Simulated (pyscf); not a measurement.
## Multi-bond step: Cl–GeH(Cl)–Cl (SMILES [Cl][GeH]([Cl])[Cl]) + F–SiH₂–SiH₃ (SMILES F[SiH2][SiH3]) → Cl–Ge:–Cl (SMILES [Cl][Ge][Cl]) [singlet] + H₃Si–SiH₂–Cl (SMILES [SiH3][SiH2]Cl) + HF (SMILES F)

Gas phase, singlet surface, charge 0. Bonds broken: Ge2–Cl4, Ge2–H13, Si5–F12. Bonds formed: Cl4–Si5, F12–H13. PySCF, gas phase, ωB97X-D3(BJ)/def2-SVP geometries.

Transition state (Å):

```xyz
13

Cl     1.4994     2.7284    -2.4506
Ge     1.0880     1.7183    -0.5811
Cl    -0.0099     3.2258     0.5333
Cl    -0.8098     0.3673    -1.3120
Si    -0.7563    -1.6179     0.1581
Si    -1.5768    -0.3107     1.8985
H     -1.7154    -2.0904    -0.8731
H     -0.1131    -2.8847     0.6169
H     -0.5042     0.6556     2.2602
H     -1.8872    -1.1803     3.0700
H     -2.7967     0.4020     1.4385
F      1.1607    -1.1284     0.0821
H      1.4523    -0.1453    -0.0286
```

One imaginary mode, 254i cm⁻¹; descent along it reached the two sides named, in the forms told below.

| bond | change | reactant side (Å) | saddle | product side |
|---|---|---|---|---|
| Ge2–Cl4 | breaks | 2.134 | 2.442 | 2.9 |
| Ge2–H13 | breaks | 1.508 | 1.978 | 4.1 |
| Si5–F12 | breaks | 1.651 | 1.980 | 3.1 |
| Cl4–Si5 | forms | 3.4 | 2.471 | 2.150 |
| F12–H13 | forms | 2.595 | 1.031 | 0.931 |

Electronic energies relative to the separated reactants (eV):

```tsv
level	barrier	reaction energy	reverse barrier
ωB97X-D3(BJ)/def2-TZVP	2.21	+1.62	0.60
PBE/def2-TZVP	1.91	+1.25	0.65
r²SCAN/def2-TZVP	2.15	+1.60	0.55
B3LYP-D3(BJ)/def2-TZVP	2.00	+1.32	0.68
PBE0-D3(BJ)/def2-TZVP	2.05	+1.48	0.57
M06-2X/def2-TZVP	2.32	+1.66	0.66
ωB97M-D3(BJ)/def2-TZVP	2.18	+1.41	0.77
HF/def2-TZVP	3.47	+1.68	1.79
```

With ωB97M-D3(BJ)/def2-TZVP energies and thermal terms (ideal gas, 1 atm, RRHO with modes under 100 cm⁻¹ raised to 100, one conformer, R ln 2 for chiral ones without a mode under 150 cm⁻¹), in eV:

| T (K) | ΔH‡ | ΔG‡ | ΔH | ΔG |
|---|---|---|---|---|
| 298 | 2.21 | 2.74 | +1.41 | +0.94 |
| 600 | 2.23 | 3.27 | +1.40 | +0.47 |
| 900 | 2.26 | 3.79 | +1.37 | +0.01 |
| 1200 | 2.28 | 4.29 | +1.33 | -0.44 |

On the reactant side the descent ends in a complex (not fully relaxed), 0.21 eV under the separated species and 2.42 eV under the saddle at ωB97X-D3(BJ)/def2-TZVP. On the product side the descent ends in a bound adduct (not fully relaxed), 0.59 eV under the separated species and 1.19 eV under the saddle at ωB97X-D3(BJ)/def2-TZVP. One saddle was located; it need not be the lowest between these sides. Elements up to Kr have no core potential and no relativistic terms here.
